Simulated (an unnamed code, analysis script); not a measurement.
# Magnetovolume effects in FeNi (Tetrataenite), part 2 of 2

Aim: follow the moments and energy of FeNi (Tetrataenite) as the cell is scaled, from three starts.

unnamed code; PBE, PAW set soft_1.

So far, largest spin moment in the atom's sphere (μB): step 2 (starting state) 2.68; step 4 (factor 0.82, typed moments) 2.26; step 5 (factor 0.82, starting moments cut to 30 %) 2.26.

## Step 6: Factor 0.94, starting moments cut to 30 %

Level of this step: unnamed-code DFT, collinear, cell scaled evenly; PBE, PAW set soft_1; PAW set soft_1 (unnamed code).

A self-consistent run from these starting moments shows which magnetic state they lead to.

input.yaml reads:

```yaml
crystal:
  lattice:
    - [2.48129161, 0.0, 0.0]
    - [0.0, 2.48129161, 0.0]
    - [0.0, 0.0, 3.50887744]
  atoms:
    - { symbol: Fe, position: [0.0, 0.0, 0.0], spin: 0.84 }
    - { symbol: Ni, position: [0.5, 0.5, 0.5], spin: 0.3 }
magnetization:
  spin_polarized: true
kpoints:
  mp_grid: { grid: [16, 16, 12] }
hamiltonian:
  xc: pbe
  pseudopotentials: { kind: paw, paw: { folder: soft_1 } }
scf:
  occupations: { method: fermi_dirac, width: 0.05 }
  max_iter: 120
  convergence: { dr2_threshold: 1.0e-08 }
  lower_state_search: "off"
basis:
  ecutwfc: 420.0
output:
  stress: true
```

On the command line:

```sh
> dft run input.yaml --threads 1 --pin off --max-ram 2560MiB --backend cpu --events-out ev --progress --plain --runs-dir out
```

Numbers of over 12 decimals in the logs are rounded to 6 here.

Log:

```text
[...]
Crystal: 2 atoms, lattice volume = 21.603 Å³
Basis set: ecut = 420 eV, 403 PW (Γ)
Bands: 22, of which v1, the nominal top of the filled ones, is band 17 counted from 1 (16 counted from 0)
Symmetry: 16 space group operations
[...]
k-points: 315 of 3072
[...]
Internal energy: -10320.312623 eV  (E = F + TS)
E sigma→0 (E₀):  -10320.317889 eV
Entropy (-TS):   -0.010533 eV (-5.266 meV/atom)
Fermi energy:    19.008307 eV
[...]
--- Stress (GPa, compression-positive) ---
        9.089373      -0.000000       0.000000
       -0.000000       9.089373      -0.000000
        0.000000      -0.000000      10.858820
  P = ⅓ Tr σ = 9.6792 GPa (96.792 kbar)
[key lines of the parts left out:]
SCF converged after 22 iterations
Magnetization: 3.1895 μB (18.5948 up, 15.4052 down)
Free energy (F): -10320.323156 eV
```

Elapsed: 33 s, on 1 thread of Arm Neoverse V2, shared host; peak memory 0.48 GiB.

It ends ferromagnetic, with 2.58 μB on the largest site.

Between step 5 and this run (scale 0.94) the value for the largest spin moment in the atom's sphere moves from 2.26 μB to 2.58 μB (+14 %).

## Step 7: Factor 1, no spin

input.yaml, the sections that differ from step 6:

```yaml
crystal:
  lattice:
    - [2.533, 0.0, 0.0]
    - [0.0, 2.533, 0.0]
    - [0.0, 0.0, 3.582]
  atoms:
    - { symbol: Fe, position: [0.0, 0.0, 0.0] }
    - { symbol: Ni, position: [0.5, 0.5, 0.5] }
scf:
  occupations: { method: fermi_dirac, width: 0.05 }
  max_iter: 120
  convergence: { dr2_threshold: 1.0e-08 }
# kpoints, hamiltonian, basis, output: as in step 6
# magnetization: removed
```

Log:

```text
[...]
Crystal: 2 atoms, lattice volume = 22.982 Å³
Basis set: ecut = 420 eV, 451 PW (Γ)
Bands: 21, of which v1, the nominal top of the filled ones, is band 17 counted from 1 (16 counted from 0)
Symmetry: 16 space group operations
[...]
k-points: 315 of 3072
[...]
SCF iter   1: F=—  HF=-10319.805392 eV  |F-HF|=—  |Δ(HF+E_count)|=         —  Δρ=4.86e-2  dr2=3.01e-1  ethr=3.10e-3  ⟨swp⟩=3.9  Hψ=24158  notcnv=0
[...]
SCF iter   8: F=-10319.696428 eV  HF=-10319.696428 eV  |F-HF|=3.53e-10  |Δ(HF+E_count)|=   4.79e-9  Δρ=4.53e-6  dr2=2.15e-9  ethr=2.94e-11  ⟨swp⟩=4.1  Hψ=27045  notcnv=0
SCF 1 converged in 8 iterations: F = -10319.696428 eV  dr2 = 2.15e-9
[...]
SCF converged after 8 iterations
Free energy (F): -10319.696428 eV
[...]
Internal energy: -10319.652802 eV  (E = F + TS)
E sigma→0 (E₀):  -10319.674615 eV
Entropy (-TS):   -0.043626 eV (-21.813 meV/atom)
Fermi energy:    17.445536 eV
[...]
--- Stress (GPa, compression-positive) ---
      -18.172197      -0.000000       0.000000
       -0.000000     -18.172197      -0.000000
        0.000000      -0.000000     -14.093414
  P = ⅓ Tr σ = -16.8126 GPa (-168.126 kbar)
```

Wall time 6.3 s (1 thread); peak memory 0.4 GiB.

This is the reference without moments at this size.

## Step 8: Factor 1.06, no spin

input.yaml, as its differences from that of step 7:

```diff
@@ -2,5 +2,5 @@
   lattice:
-    - [2.533, 0.0, 0.0]
-    - [0.0, 2.533, 0.0]
-    - [0.0, 0.0, 3.582]
+    - [2.58267928, 0.0, 0.0]
+    - [0.0, 2.58267928, 0.0]
+    - [0.0, 0.0, 3.65225313]
   atoms:
```

Log:

```text
[...]
Crystal: 2 atoms, lattice volume = 24.361 Å³
Basis set: ecut = 420 eV, 489 PW (Γ)
Bands: 21, of which v1, the nominal top of the filled ones, is band 17 counted from 1 (16 counted from 0)
Symmetry: 16 space group operations
[...]
k-points: 315 of 3072
[...]
SCF converged after 9 iterations
Free energy (F): -10319.515899 eV
[...]
Internal energy: -10319.468877 eV  (E = F + TS)
E sigma→0 (E₀):  -10319.492388 eV
Entropy (-TS):   -0.047022 eV (-23.511 meV/atom)
Fermi energy:    16.197922 eV
[...]
--- Stress (GPa, compression-positive) ---
      -25.828690       0.000000       0.000000
        0.000000     -25.828690       0.000000
        0.000000       0.000000     -22.221727
  P = ⅓ Tr σ = -24.6264 GPa (-246.264 kbar)
```

Run time: 8 s. Hardware: 1 thread; peak memory 0.4 GiB.

This is the reference without moments at this size.

## Step 9: Factor 1.2, no spin

input.yaml, as its differences from that of step 8:

```diff
@@ -2,5 +2,5 @@
   lattice:
-    - [2.58267928, 0.0, 0.0]
-    - [0.0, 2.58267928, 0.0]
-    - [0.0, 0.0, 3.65225313]
+    - [2.69171416, 0.0, 0.0]
+    - [0.0, 2.69171416, 0.0]
+    - [0.0, 0.0, 3.80644299]
   atoms:
```

Log:

```text
[...]
Crystal: 2 atoms, lattice volume = 27.579 Å³
Basis set: ecut = 420 eV, 537 PW (Γ)
Bands: 21, of which v1, the nominal top of the filled ones, is band 17 counted from 1 (16 counted from 0)
Symmetry: 16 space group operations
[...]
k-points: 315 of 3072
[...]
SCF iter   1: F=—  HF=-10318.962652 eV  |F-HF|=—  |Δ(HF+E_count)|=         —  Δρ=3.98e-2  dr2=2.71e-1  ethr=3.10e-3  ⟨swp⟩=3.8  Hψ=24357  notcnv=0
[...]
SCF iter   8: F=-10318.910912 eV  HF=-10318.910912 eV  |F-HF|=3.18e-9  |Δ(HF+E_count)|=   3.51e-9  Δρ=4.92e-6  dr2=3.74e-9  ethr=2.94e-11  ⟨swp⟩=4.1  Hψ=30007  notcnv=0
SCF 1 converged in 8 iterations: F = -10318.910912 eV  dr2 = 3.74e-9
[...]
SCF converged after 8 iterations
Free energy (F): -10318.910912 eV
[...]
Internal energy: -10318.855534 eV  (E = F + TS)
E sigma→0 (E₀):  -10318.883223 eV
Entropy (-TS):   -0.055379 eV (-27.689 meV/atom)
Fermi energy:    13.775724 eV
[...]
--- Stress (GPa, compression-positive) ---
      -34.950380       0.000000       0.000000
        0.000000     -34.950380       0.000000
        0.000000       0.000000     -32.168413
  P = ⅓ Tr σ = -34.0231 GPa (-340.231 kbar)
```

The job ended after 8.3 s (1 thread; peak memory 0.42 GiB).

This is the reference without moments at this size.

The other 21 runs of this kind were made alike; their results stand in the table below.

## Step 10: Analysis

```csv
factor,E typed (meV/atom),E small,E no spin,"largest moment, typed (μB)",small,"state, typed","state, small"
0.82,254.8,254.8,386.2,2.26,2.26,ferromagnetic,ferromagnetic
0.88,89.5,89.5,288.4,2.41,2.41,ferromagnetic,ferromagnetic
0.94,13.5,13.5,277.7,2.58,2.58,ferromagnetic,ferromagnetic
0.97,0.1,0.1,296.1,2.64,2.64,ferromagnetic,ferromagnetic
1,0.0,0.0,326.9,2.69,2.69,ferromagnetic,ferromagnetic
1.03,11.2,11.2,367.8,2.73,2.73,ferromagnetic,ferromagnetic
1.06,31.9,31.9,417.2,2.78,2.78,ferromagnetic,ferromagnetic
1.12,95.5,95.5,535.1,2.86,2.86,ferromagnetic,ferromagnetic
1.2,213.5,213.5,719.6,2.95,2.95,ferromagnetic,ferromagnetic
```

## Step 11: Summary of results

```yaml
lowest_run: factor 1, typed moments
largest_moment_typed_start: 2.26 μB at 0.82 to 2.95 μB at 1.2
gain_by_magnetism: 131.5 to 506.2 meV/atom
```

**Reading.** From a factor of 0.82 to 1.2 the largest moment goes from 2.3 to 2.95 μB. The moment grows with the cell, as narrower bands favour. Site moments are taken in spheres that grow with the cell. Both magnetic starts, which share one pattern of signs, end on one state at every size; other orders were not tried. Without spin the lowest energy lies at 0.94, under the magnetic state's 1: moments expand the cell. The cell's shape and the atoms were not relaxed. The 27 scaled-cell runs took 9.7 min of wall time, added up.

[Logs and program files are shortened in this print: banners, set-up blocks, solver, clock and traceback lines can be left out without a mark of their own.]

[Logs are printed without paths, hosts, clocks, repeated set-up lines and the standing remarks that a program may print on its own settings, such as how far it seeks lower states.]

[Hosts, paths, dates, database ids (printed as entryN), source tags and the programs' standing remarks are cut or masked in the printed files.]

[Where the input sets lower_state_search to off, the program did not look for lower states, so one may exist.]
